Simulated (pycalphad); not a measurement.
CALPHAD calculation (pycalphad, COST 507 light-alloy database (1999)), 1 atm. The database dates from 1999; later assessments differ in places, in temperatures and in the compounds included. Kinetics are ignored, which matters at the lower temperatures.

# Mn-21.2Al (at.%): equilibrium cooling sequence

```tsv
T (°C)	phases above	phases below
1307.8	liquid	bcc + liquid
1307.0	bcc + liquid	bcc
1024.9	bcc	bcc + β-Mn
1022.3	bcc + β-Mn	β-Mn
```

Changes were sought between steps of 75 K, so a narrower field can be missed.
